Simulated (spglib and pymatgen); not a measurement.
## CaHClO in P6₃mc

Space group P6₃mc (No. 186); a = 3.8698 Å, b = 3.8698 Å, c = 9.8098 Å, α = 90.00°, β = 90.00°, γ = 120.00°

| atom | site | symmetry | x | y | z |
|---|---|---|---|---|---|
| Ca | 2b | 3m. | 0.3333 | 0.6667 | 0.0001 |
| H | 2a | 3m. | 0.0000 | 0.0000 | 0.1669 |
| Cl | 2b | 3m. | 0.3333 | 0.6667 | 0.3167 |
| O | 2a | 3m. | 0.0000 | 0.0000 | 0.0681 |

**Question.** How many optical modes are there at Γ, of which symmetry, and which show in IR and Raman spectra?

**Answer.** Point group 6mm, 8 atoms in the primitive cell, 24 modes. Γ = 4A1 + 4B1 + 4E1 + 4E2. Acoustic: A1 + E1. IR active: 3A1 + 3E1. Raman active: 3A1 + 3E1 + 4E2. Silent: 4B1. (Labels as in phonopy's character tables, standard setting.)

Structure: Materials Project mp-642725, relaxed with DFT. (spglib and pymatgen; tolerance 0.01 Å.)
